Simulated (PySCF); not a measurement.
Gas-phase reaction: H2SiNH ⇌ N + 3 H + Si

Computed with PySCF and rigid-rotor harmonic-oscillator thermochemistry at 1 bar. † marks an energy on the PBE0/def2-TZVP geometry and frequencies; other levels use their own. 6-31G* has spherical d functions here. Open shells (unrestricted): N (multiplicity 4), H (multiplicity 2), Si (multiplicity 3, electronic degeneracy 9); the rest are closed-shell singlets. Spin-orbit splitting is ignored; it lowers the true energy and changes the entropy of Si. B3LYP is the form with VWN-RPA correlation. H2SiNH: computed as isolated molecules; such fragments, hydroxides, amides, oligomers or adducts are transient or little studied in the gas. The harmonic model lacks anharmonicity and excited electronic states, which grow with temperature; levels with a mode under 35 cm⁻¹ are left out.

```json
[
 {"level": "B3LYP/def2-TZVP†", "ΔE electronic, kJ": "1469", "ΔH°(298 K), kJ": "1412", "ΔS°(298 K), J/K": "420", "ΔG°(1800 K), kJ": "598"},
 {"level": "BLYP/def2-TZVP†", "ΔE electronic, kJ": "1480", "ΔH°(298 K), kJ": "1422", "ΔS°(298 K), J/K": "420", "ΔG°(1800 K), kJ": "608"},
 {"level": "HF/6-31G*", "ΔE electronic, kJ": "890", "ΔH°(298 K), kJ": "826", "ΔS°(298 K), J/K": "422", "ΔG°(1800 K), kJ": "5"},
 {"level": "HF/def2-TZVP†", "ΔE electronic, kJ": "942", "ΔH°(298 K), kJ": "884", "ΔS°(298 K), J/K": "420", "ΔG°(1800 K), kJ": "71"},
 {"level": "PBE/def2-TZVP†", "ΔE electronic, kJ": "1483", "ΔH°(298 K), kJ": "1425", "ΔS°(298 K), J/K": "420", "ΔG°(1800 K), kJ": "611"},
 {"level": "PBE0/def2-SVP†", "ΔE electronic, kJ": "1414", "ΔH°(298 K), kJ": "1357", "ΔS°(298 K), J/K": "420", "ΔG°(1800 K), kJ": "543"},
 {"level": "r2SCAN/def2-TZVP†", "ΔE electronic, kJ": "1456", "ΔH°(298 K), kJ": "1398", "ΔS°(298 K), J/K": "420", "ΔG°(1800 K), kJ": "584"},
 {"level": "ωB97M-V/def2-TZVP†", "ΔE electronic, kJ": "1473", "ΔH°(298 K), kJ": "1415", "ΔS°(298 K), J/K": "420", "ΔG°(1800 K), kJ": "601"},
 {"level": "ωB97X-V/def2-TZVP†", "ΔE electronic, kJ": "1474", "ΔH°(298 K), kJ": "1416", "ΔS°(298 K), J/K": "420", "ΔG°(1800 K), kJ": "602"}
]
```
ΔH° is lowest at HF/6-31G* and highest at PBE/def2-TZVP†. No reference value is set beside these.
